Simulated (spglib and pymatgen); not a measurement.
KLu(MoO4)2: a form to analyse

A powder of KLu(MoO$_{4}$)$_{2}$ is trigonal.

Simulated powder pattern, Fe Kα, λ = 1.93735 Å (kinematic, ideal powder, no thermal factors, no anomalous dispersion; the 18 strongest lines at most, above 1 %, up to 2θ = 90°):

```tsv
2θ (°)	I/Imax (%)
14.06	26
21.50	15
25.78	100
35.84	57
37.70	50
40.42	4.7
46.23	8.4
48.63	13
52.99	25
58.61	4.0
61.12	19
63.12	9.4
66.85	20
68.05	9.4
71.81	18
75.91	7.8
80.50	9.5
86.25	7.6
```

Question: Assign Miller indices and find the cell.

Answer: Centring P, a = b = 5.997 Å, c = 7.917 Å, α = β = 90.00°, γ = 120.00°. Lines: 14.06° (0001), 21.50° (1 0 -1 0), 25.78° (1 0 -1 1)+(0 1 -1 1), 35.84° (1 0 -1 2)+(0 1 -1 2), 37.70° (1 1 -2 0), 40.42° (1 1 -2 1), 46.23° (0 2 -2 1)+(2 0 -2 1), 48.63° (0 1 -1 3)+(1 0 -1 3), 52.99° (2 0 -2 2)+(0 2 -2 2), 58.61° (0004), 61.12° (2 1 -3 1)+(1 2 -3 1), 63.12° (2 0 -2 3)+(0 2 -2 3), 66.85° (2 1 -3 2)+(1 2 -3 2), 68.05° (3 0 -3 0), 71.81° (1 1 -2 4), 75.91° (1 2 -3 3)+(2 1 -3 3), 80.50° (2 2 -4 0), 86.25° (1 3 -4 1)+(3 1 -4 1). The structure behind the pattern has space group P-3m1 (No. 164); the lines alone need not fix it.

The structure is the DFT-relaxed one (GGA, GGA+U or r2SCAN) of Materials Project entry mp-1211421. Analysis: spglib and pymatgen, 0.01 Å.
